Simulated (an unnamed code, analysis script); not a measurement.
# CrI2: energy against the total moment

Is CrI2 magnetic, nearly magnetic or plainly paramagnetic? E(M) and M(B) tell.

Method: PBE with U = 1.75 eV on Cr d, PAW set soft_2, in the unnamed code.

**1. The structure**

It takes space group C2/m (No. 12, monoclinic). The conventional cell has a = 7.871 Å, b = 3.947 Å, c = 8.096 Å, α = 90.00°, β = 115.40°, γ = 90.00°. Nearest to Cr lie 6 I at 2.74 to 3.37 Å. Nearest to I lie 3 Cr at 2.74 to 3.37 Å. Farther neighbours and most contacts between anions are not listed.

Structure file:

```cif
data_structure
_symmetry_space_group_name_H-M 'P 1'
_symmetry_Int_Tables_number 1
_cell_length_a 4.4025
_cell_length_b 4.4025
_cell_length_c 8.0964
_cell_angle_alpha 112.544
_cell_angle_beta 112.544
_cell_angle_gamma 53.264
_cell_volume 113.61
loop_
_atom_site_label
_atom_site_type_symbol
_atom_site_fract_x
_atom_site_fract_y
_atom_site_fract_z
_atom_site_occupancy
Cr1 Cr 0.00000 0.00000 0.00000 1
I2 I 0.27636 0.27636 0.77674 1
I3 I 0.72364 0.72364 0.22326 1
```

The cell comes from the Materials Project, a database of computed structures, and the real compound, where it exists, may take another one.

**2. Two spin channels first**

A collinear run comes first: it shows whether moments survive, and how large they are.

The input, input.yaml:

```yaml
crystal:
  lattice:
    - [3.935452, -1.973483, 0.0]
    - [3.935452, 1.973483, 0.0]
    - [-3.472495, 0.0, 7.313896]
  atoms:
    - { symbol: Cr, position: [0.0, 0.0, 0.0], spin: 3.0 }
    - { symbol: I, position: [0.276363, 0.276363, 0.776738] }
    - { symbol: I, position: [0.723637, 0.723637, 0.223262] }
magnetization:
  spin_polarized: true
kpoints:
  mp_grid: { grid: [6, 6, 3] }
hamiltonian:
  xc: pbe
  hubbard: { sites: [{ species: Cr, l: d, u_eff: 1.75 }] }
scf:
  occupations: { method: gaussian, width: 0.02 }
  max_iter: 120
  convergence: { dr2_threshold: 1.0e-08 }
output:
  write_density: true
  write_potential: true
  elf: true
  volumetric_format: npy
```

Run with:

```
$ dft run input.yaml --threads 1 --pin off --max-ram 2048MiB --backend cpu --events-out ev --progress --plain --runs-dir out
```

Numbers of over 12 decimals in the logs are rounded to 6 here.

Output:

```text
Cr: projections on atomic orbitals take those of the free atom [Ne] 3s2 3p6 3d5 4s1, of charge +0.00 (hamiltonian.pseudopotentials.projection_atoms); the dataset's partial waves leave at most 7.0e-7 of an orbital's norm unspanned inside its sphere
I: projections on atomic orbitals take those of the free atom [Kr] 4d10 5s2 5p5, of charge +0.00 (hamiltonian.pseudopotentials.projection_atoms); the dataset's partial waves leave at most 9.4e-6 of an orbital's norm unspanned inside its sphere
Engine: dft, aarch64-unknown-linux-gnu
Pseudopotentials: kind: paw
Pseudopotential: Cr, paw, valence charge 14, recommended cutoff 420 eV (normal), Cr.paw
Pseudopotential: I, paw, valence charge 17, recommended cutoff 420 eV (normal), I.paw
Functional definition: PBE
  parameter kappa = 0.804
  parameter beta = 0.066725
  exchange = pbe_x(kappa = kappa, mu = beta*pi^2/3)
  correlation = pbe_c(beta = beta)
Crystal: 3 atoms, lattice volume = 113.607 Å³
Basis set: ecut = 420 eV, 2221 PW (Γ)
Bands: 31, of which v1, the nominal top of the filled ones, is band 24 counted from 1 (23 counted from 0)
Symmetry: 4 space group operations
Space group: C2/m (ITA 12), of the structure as read, at distance tolerance 4.8e-5 Å
Magnetic group: BNS 12.58 (UNI 65), of the structure as read, at distance tolerance 4.8e-5 Å
k-points: 34 of 108
Non-local potential: Cr, projectors of the file, l = 0: 3, l = 1: 2, l = 2: 3, l = 3: 1
Non-local potential: I, projectors of the file, l = 0: 2, l = 1: 2, l = 2: 2, l = 3: 2
PAW form: soft (Blöchl's): semilocal exchange-correlation on the pseudo side does not see the compensation charge
PAW one-centre angular grid: Cr, 590 points (default); XC on 64 Gauss nodes
PAW one-centre angular grid: I, 590 points (default); XC on 64 Gauss nodes
Initial density: superposition of atomic densities (chi_scale 0.1, normalization cell, long waves kept (reshape's long-wave potential 0.13 eV rms))
Starting moments: Σ|m| = 3 μB on 1 of 3 sites
Initial wavefunctions: pseudopotential atomic-orbital guess
Functional: x = pbe(κ = 0.804, μ = 0.219515), c = pbe(β = 0.066725)
SCF iter   1: F=—  HF=-18403.698101 eV  |F-HF|=—  |Δ(HF+E_count)|=         —  Δρ=4.27e-2 (↑4.27e-2 ↓1.94e-2)  dr2=4.42e0  dr2_m=7.29e-1  M=4.000 μB ∫|m|=4.394 μB  β_m=1.00  ethr=3.10e-3  ⟨swp⟩=7.9  Hψ=9840  notcnv=0
preconditioner: auto → Resta (q_TF=auto, 2.363 Å⁻¹)  ε∞=4.5  [insulator: Δε(μ)=0.267 eV  Ē_g=8.270 eV  σ=0.020 eV  W_gap=1.00  n_scr=28 (ndim 8)  ℏωp=15.6 eV  f_vac=0.179  D(μ)=0.00/eV (n_scr^D=0)  ε∞_Penn≈4.5]
spin=Collinear: Resta preconditioning applied to the charge; magnetization (m = ρ↑ − ρ↓) channel mixes plain (no charge-response kernel on spin).
SCF iter   2: F=—  HF=-18403.501924 eV  |F-HF|=—  |Δ(HF+E_count)|=   1.96e-1  Δρ=1.46e-2 (↑1.46e-2 ↓7.99e-3)  dr2=6.42e-1  dr2_m=3.02e-2  M=4.000 μB ∫|m|=4.431 μB  β_m=1.00  ethr=3.10e-3  ⟨swp⟩=3.0  Hψ=3807  notcnv=0  defer=130
SCF iter   3: F=—  HF=-18403.691223 eV  |F-HF|=—  |Δ(HF+E_count)|=   1.89e-1  Δρ=7.20e-3 (↑7.20e-3 ↓6.11e-3)  dr2=2.16e-1  dr2_m=1.99e-3  M=4.000 μB ∫|m|=4.457 μB  β_m=1.00  ethr=1.34e-3  ⟨swp⟩=2.2  Hψ=2600  notcnv=0  defer=130
SCF iter   4: F=—  HF=-18403.763817 eV  |F-HF|=—  |Δ(HF+E_count)|=   7.26e-2  Δρ=2.69e-3 (↑2.69e-3 ↓1.76e-3)  dr2=1.27e-2  dr2_m=1.52e-3  M=4.000 μB ∫|m|=4.464 μB  β_m=1.00  ethr=4.49e-4  ⟨swp⟩=3.1  Hψ=3473  notcnv=0  defer=130
SCF iter   5: F=—  HF=-18403.820907 eV  |F-HF|=—  |Δ(HF+E_count)|=   5.71e-2  Δρ=2.29e-3 (↑2.29e-3 ↓7.30e-4)  dr2=1.17e-2  dr2_m=7.87e-4  M=4.000 μB ∫|m|=4.442 μB  β_m=0.30  ethr=2.64e-5  ⟨swp⟩=2.8  Hψ=4362  notcnv=0  defer=130
SCF iter   6: F=—  HF=-18403.854651 eV  |F-HF|=—  |Δ(HF+E_count)|=   3.37e-2  Δρ=6.00e-4 (↑6.00e-4 ↓4.86e-4)  dr2=1.33e-3  dr2_m=7.76e-5  M=4.000 μB ∫|m|=4.442 μB  β_m=1.00  ethr=2.44e-5  ⟨swp⟩=2.2  Hψ=2608  notcnv=0  defer=130
SCF iter   7: F=—  HF=-18403.873592 eV  |F-HF|=—  |Δ(HF+E_count)|=   1.89e-2  Δρ=1.28e-3 (↑1.28e-3 ↓4.68e-4)  dr2=4.19e-3  dr2_m=2.23e-4  M=4.000 μB ∫|m|=4.442 μB  β_m=1.00  ethr=2.78e-6  ⟨swp⟩=2.8  Hψ=4195  notcnv=0  defer=130
SCF iter   8: F=—  HF=-18403.881486 eV  |F-HF|=—  |Δ(HF+E_count)|=   7.89e-3  Δρ=2.72e-4 (↑2.41e-4 ↓2.72e-4)  dr2=3.97e-5  dr2_m=5.41e-5  M=4.000 μB ∫|m|=4.428 μB  β_m=0.30  ethr=2.78e-6  ⟨swp⟩=2.1  Hψ=3415  notcnv=0  defer=130
SCF iter   9: F=—  HF=-18403.886544 eV  |F-HF|=—  |Δ(HF+E_count)|=   5.06e-3  Δρ=4.11e-4 (↑4.11e-4 ↓1.67e-4)  dr2=9.01e-5  dr2_m=8.14e-5  M=4.000 μB ∫|m|=4.422 μB  β_m=0.30  ethr=8.27e-8  ⟨swp⟩=2.0  Hψ=3637  notcnv=0  defer=130
SCF iter  10: F=—  HF=-18403.889193 eV  |F-HF|=—  |Δ(HF+E_count)|=   2.65e-3  Δρ=3.01e-4 (↑3.01e-4 ↓1.64e-4)  dr2=3.33e-5  dr2_m=5.55e-5  M=4.000 μB ∫|m|=4.418 μB  β_m=0.30  ethr=8.27e-8  ⟨swp⟩=2.2  Hψ=3776  notcnv=0  defer=130
SCF iter  11: F=—  HF=-18403.890584 eV  |F-HF|=—  |Δ(HF+E_count)|=   1.39e-3  Δρ=3.11e-4 (↑3.11e-4 ↓1.37e-4)  dr2=6.53e-5  dr2_m=5.14e-5  M=4.000 μB ∫|m|=4.414 μB  β_m=0.30  ethr=6.94e-8  ⟨swp⟩=2.0  Hψ=3617  notcnv=0  defer=130
SCF iter  12: F=—  HF=-18403.891311 eV  |F-HF|=—  |Δ(HF+E_count)|=   7.27e-4  Δρ=1.74e-4 (↑1.74e-4 ↓1.64e-4)  dr2=1.03e-6  dr2_m=2.96e-5  M=4.000 μB ∫|m|=4.412 μB  β_m=0.30  ethr=6.94e-8  ⟨swp⟩=2.2  Hψ=3186  notcnv=0  defer=130
SCF iter  13: F=—  HF=-18403.891702 eV  |F-HF|=—  |Δ(HF+E_count)|=   3.91e-4  Δρ=1.50e-4 (↑1.50e-4 ↓1.49e-4)  dr2=3.06e-7  dr2_m=2.31e-5  M=4.000 μB ∫|m|=4.410 μB  β_m=0.30  ethr=2.14e-9  ⟨swp⟩=2.9  Hψ=3952  notcnv=0  defer=130
Mixer restart at iter 13: flushing history
spin-set hold released at iteration 13 (site moments contracting): the magnetisation degrees of freedom join the quasi-Newton model from the next iteration; the mixer history was flushed
SCF iter  14: F=—  HF=-18403.891917 eV  |F-HF|=—  |Δ(HF+E_count)|=   2.15e-4  Δρ=1.62e-4 (↑1.62e-4 ↓1.16e-4)  dr2=4.57e-6  dr2_m=2.02e-5  M=4.000 μB ∫|m|=4.407 μB  β_m=0.65  ethr=6.37e-10  ⟨swp⟩=2.9  Hψ=3820  notcnv=0  defer=130
SCF iter  15: F=—  HF=-18403.892194 eV  |F-HF|=—  |Δ(HF+E_count)|=   2.77e-4  Δρ=8.33e-5 (↑8.33e-5 ↓6.33e-5)  dr2=1.38e-5  dr2_m=1.64e-6  M=4.000 μB ∫|m|=4.401 μB  β_m=0.61  ethr=6.37e-10  ⟨swp⟩=4.0  Hψ=5266  notcnv=0  defer=130
SCF iter  16: F=—  HF=-18403.892194 eV  |F-HF|=—  |Δ(HF+E_count)|=   4.03e-7  Δρ=6.71e-5 (↑6.71e-5 ↓2.00e-5)  dr2=3.90e-6  dr2_m=1.90e-6  M=4.000 μB ∫|m|=4.399 μB  β_m=0.69  ethr=6.37e-10  ⟨swp⟩=3.0  Hψ=4006  notcnv=0  defer=130
SCF iter  17: F=—  HF=-18403.892196 eV  |F-HF|=—  |Δ(HF+E_count)|=   1.32e-6  Δρ=2.74e-5 (↑2.74e-5 ↓9.62e-6)  dr2=6.49e-7  dr2_m=3.48e-7  M=4.000 μB ∫|m|=4.399 μB  β_m=0.85  ethr=6.37e-10  ⟨swp⟩=2.7  Hψ=3691  notcnv=0  defer=130
SCF iter  18: F=—  HF=-18403.892196 eV  |F-HF|=—  |Δ(HF+E_count)|=   4.04e-7  Δρ=7.02e-6 (↑7.02e-6 ↓2.10e-6)  dr2=4.26e-8  dr2_m=2.04e-8  M=4.000 μB ∫|m|=4.398 μB  β_m=0.82  ethr=6.37e-10  ⟨swp⟩=2.3  Hψ=3258  notcnv=0  defer=130
SCF iter  19: F=-18403.892196 eV  HF=-18403.892196 eV  |F-HF|=1.22e-9  |Δ(HF+E_count)|=   1.84e-8  Δρ=1.14e-6 (↑1.14e-6 ↓2.25e-7)  dr2=1.97e-9  dr2_m=3.72e-10  M=4.000 μB ∫|m|=4.398 μB  ethr=2.08e-11  ⟨swp⟩=10.2  Hψ=8440  notcnv=0
SCF 1 converged in 19 iterations: F = -18403.892196 eV  dr2 = 1.97e-9
  greatest PAW one-centre occupation: 1.000 electrons in one spin orbital (limit 2), on the Cr atom at site 0 (counted from 0), in its partial waves of l = 0
SCF converged after 19 iterations
Magnetization: 4.0000 μB (26.0000 up, 22.0000 down)
Absolute magnetization: 4.3990 μB (∫|ρ↑−ρ↓|, with the PAW one-centre terms)
Spin contamination: 0.0780 ħ² per cell (⟨S²⟩ above its minimum at these occupations)
Per-site moments (μB) at R_I (Å): [(3.706812, 1.132023), (-0.057234, 1.132023), (-0.057234, 1.132023)]
Free energy (F): -18403.892196 eV
Harris-Foulkes:  -18403.892196 eV  (|F-HF|=1.22e-9)
Internal energy: -18403.892196 eV  (E = F + TS)
E sigma→0 (E₀):  -18403.892196 eV
Fermi energy:    5.909405 eV
--- Per-component energies (eV) ---
  E_band       = -1113.513205
  E_kinetic    = 718.081384
  E_local      = -7089.552400  (includes V_loc(G=0)·N_el)
  E_nonlocal   = -94.915288
  E_hartree    = 3434.085361
  E_xc         = -392.528650
  E_vxc        = -430.838465  (∫ρ·V_xc dr)
  E_hubbard    = 0.530271  (on-site DFT+U / exact-exchange correction)
  E_vhub       = -3.116875  (the Hubbard potential's part of the band-sum identity)
  E_paw        = -10833.717624  (= ΣΔE_a)
  E_vpaw       = -1081.344652  (= ΣTr[D̂ρ^β])
  E_aug_tail   = 0.000314  (compensation charges beyond the density's cutoff)
  E_ewald      = -4145.875565
  E_smearing   = -0.000000  (= −TS)
  E_closure    = 0.000000  (closes the sum)
  Σ components = -18403.892196   (vs F -18403.892196, Δ=0.00e0)
--- Band table (eV; the first three rows and the last of 68) ---
  k-point 0 ↑: bands = [... 20 lower, 3.7461, 3.9845, 4.1380, 4.2689, 4.3336, 5.3871, 6.9123, 8.6257, ... 3 higher]
  k-point 1 ↑: bands = [... 20 lower, 3.5674, 3.7470, 4.0263, 4.2467, 4.2639, 5.4494, 6.9312, 9.2413, ... 3 higher]
  k-point 2 ↑: bands = [... 20 lower, 3.3086, 3.8531, 3.9598, 4.2074, 4.6512, 5.1498, 6.4800, 9.6128, ... 3 higher]
  k-point 33 ↓: bands = [... 20 lower, 3.4543, 3.7371, 7.8525, 8.6738, 9.2436, 9.2493, 9.5919, 10.4104, ... 3 higher]
Occupation matrices written to <dir>
```

The job ended after 22 s (1 thread of Arm Neoverse V2, shared host; peak memory 0.51 GiB).

Spin moment in the atom's sphere by atom:

```
atom  spin moment in the atom's sphere (μB)
 Cr1                                   3.71
  I2                                  -0.06
  I3                                  -0.06
```

Tables count atoms from 1; parts of the log count from 0.

The run ends ferromagnetic, with a net moment of 4 μB a cell. With one Cr atom carrying the moment, parallel order of its images is forced by the cell, not found.

Spin density in the ac plane of the conventional cell at fractional y = 0.000, with atoms of Cr and I within 0.2 Å of it.

Ten even steps from '_' (0.0 e/Å³) to '@' (4.9 e/Å³), each cell a mean:
```
**::____________________________________::##
::______________________________________..::
____________________________________________
____________________________________________
____________________________________________
____________________________________________
____________________________________________
____________________________________________
____________________________________________
____________________________________________
____________________________________________
____________________________________________
____________________________________________
____________________________________________
____________________________________________
____________________________________________
____________________________________________
____________________________________________
____________________________________________
....________________________________________
==--..____________________________________::
@@==..__________________________________::**
```
Columns run along a (7.9 Å), rows up along c (8.1 Å), edges of the conventional cell, whose origin can differ from the input's. Atoms in or near the plane, at fractional coordinates: Cr at (0.00, 0.00), I at (0.28, 0.78), I at (0.72, 0.22).

Valence density in the ac plane of the conventional cell at fractional y = 0.000, with atoms of Cr and I within 0.2 Å of it. It is the smooth field of the valence electrons, not physical close to the nuclei.

Ten steps, logarithmic in the rise over the least value, from '0' (0 e/Å³) to '9' (19 e/Å³), each cell a mean:
```
9621001111100000001379
5310122222100000001356
2101234542100000001123
0012368853100000000111
0013599852100000000000
0123698632000000000000
0123565321000000000000
0012332210000000000000
0011211000000000000000
0000000000000000000000
0000000000000000000000
0000000000000000000000
0000000000000000111100
0000000000000011222110
0000000000000123443210
0000000000001236874210
0000000000001369984210
0000000000012379963210
1111000000012367632100
4431000000012333321012
8751000000011222110136
9841000000011111000269
```
Columns run along a (7.9 Å), rows up along c (8.1 Å), edges of the conventional cell, whose origin can differ from the input's. Atoms in or near the plane, at fractional coordinates: Cr at (0.00, 0.00), I at (0.28, 0.78), I at (0.72, 0.22).

ELF in the ac plane of the conventional cell at fractional y = 0.000, with atoms of Cr and I within 0.2 Å of it. It is the smooth field of the valence electrons, not physical close to the nuclei.

Ten even steps from '0' (0.00) to '9' (0.92), each cell a mean:
```
9631245665311111011379
5312577666521000011367
2125775566631000011123
1257743356630000011111
1377533357620000011110
1687523577510000000000
2787656787300000000000
3788778885100000000000
2688888752000000000000
1367775310000000000000
0023321000000000011100
0000000000000002455530
0000000000000147888763
1000000000001578888875
1000000000014787667885
0000000000026875346784
0001100000047753336872
1111110000157642357741
1111110000256644577521
4531100000146666775212
8852100000135667642136
9841111222113454311269
```
Columns run along a (7.9 Å), rows up along c (8.1 Å), edges of the conventional cell, whose origin can differ from the input's. Atoms in or near the plane, at fractional coordinates: Cr at (0.00, 0.00), I at (0.28, 0.78), I at (0.72, 0.22).

**3. Without spin**

The state without spin is the zero of E(M).

input.yaml, the sections that differ from step 2:

```yaml
crystal:
  lattice:
    - [3.935452, -1.973483, 0.0]
    - [3.935452, 1.973483, 0.0]
    - [-3.472495, 0.0, 7.313896]
  atoms:
    - { symbol: Cr, position: [0.0, 0.0, 0.0] }
    - { symbol: I, position: [0.276363, 0.276363, 0.776738] }
    - { symbol: I, position: [0.723637, 0.723637, 0.223262] }
basis:
  ecutwfc: 420.0
output:
  eigenvalues: true
# kpoints, hamiltonian, scf: as in step 2
# magnetization: removed
```

Output:

```text
[...]
Crystal: 3 atoms, lattice volume = 113.607 Å³
Basis set: ecut = 420 eV, 2221 PW (Γ)
Bands: 29, of which v1, the nominal top of the filled ones, is band 24 counted from 1 (23 counted from 0)
Symmetry: 4 space group operations
[...]
k-points: 34 of 108
[...]
SCF iter   1: F=—  HF=-18404.838258 eV  |F-HF|=—  |Δ(HF+E_count)|=         —  Δρ=2.12e-1  dr2=9.57e1  ethr=3.10e-3  ⟨swp⟩=7.4  Hψ=4430  notcnv=0
[...]
SCF iter  21: F=-18400.883410 eV  HF=-18400.883410 eV  |F-HF|=3.73e-9  |Δ(HF+E_count)|=  5.35e-10  Δρ=2.63e-6  dr2=7.81e-9  ethr=2.08e-11  ⟨swp⟩=10.7  Hψ=3410  notcnv=0
SCF 1 converged in 21 iterations: F = -18400.883410 eV  dr2 = 7.81e-9
[...]
SCF converged after 21 iterations
Free energy (F): -18400.883410 eV
[...]
Internal energy: -18400.883410 eV  (E = F + TS)
E sigma→0 (E₀):  -18400.883410 eV
Fermi energy:    6.022222 eV
[...]
--- Band table (eV; the first three rows and the last of 34) ---
  k-point 0: bands = [... 20 lower, 4.2917, 4.2963, 4.7777, 4.8721, 6.3357, 7.1305, 7.7217, 8.9220, ... 1 higher]
  k-point 1: bands = [... 20 lower, 4.2334, 4.2732, 4.7956, 4.8717, 6.3343, 7.2053, 7.7391, 9.4591, ... 1 higher]
  k-point 2: bands = [... 20 lower, 3.7926, 4.0539, 5.0126, 5.2671, 6.4851, 7.0100, 7.3969, 9.8275, ... 1 higher]
  k-point 33: bands = [... 20 lower, 3.3803, 3.7498, 4.9231, 5.1977, 6.7414, 7.0096, 7.5917, 9.8598, ... 1 higher]
Occupation matrices written to <dir>
```

It took 11 s on 1 thread; peak memory 0.41 GiB.

The free collinear run lies 3009 meV below it.

(Continued in part 2 of 2.)

[Logs and program files are shortened in this print: banners, set-up blocks, solver, clock and traceback lines can be left out without a mark of their own.]

[Logs are printed without paths, hosts, clocks, repeated set-up lines and the standing remarks that a program may print on its own settings, such as how far it seeks lower states.]

[Hosts, paths, dates, database ids (printed as entryN), source tags and the programs' standing remarks are cut or masked in the printed files.]
